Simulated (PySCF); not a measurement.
Gas-phase reaction: GeHCl + 2 H = GeH2 + HCl

Energies from PySCF, thermal terms from the rigid-rotor harmonic-oscillator model, ideal gas at 1 bar. † marks an energy on the PBE0/def2-TZVP geometry and frequencies; other levels use their own. CCSD(T) freezes the core. 6-31G* has spherical d functions here. Open shells (unrestricted): H (multiplicity 2); the rest are closed-shell singlets. B3LYP is the form with VWN-RPA correlation. Ge: all electrons, no relativistic terms. GeHCl, GeH2: computed as isolated molecules; such fragments, hydroxides, amides, oligomers or adducts are transient or little studied in the gas. CCSD(T) isn't extrapolated to the basis-set limit.

```csv
level,"ΔH°(298 K), kJ"
B3LYP/def2-TZVP†,-325
CCSD(T)/def2-SVP†,___
HF/6-31G*,___
HF/def2-TZVP†,-231
PBE/def2-TZVP†,___
PBE0/def2-QZVP†,-308
LDA/def2-TZVP†,-336
```

Complete the blanks.


- CCSD(T)/def2-SVP†, ΔH°(298 K), kJ: -320
- HF/6-31G*, ΔH°(298 K), kJ: -220
- PBE/def2-TZVP†, ΔH°(298 K), kJ: -298
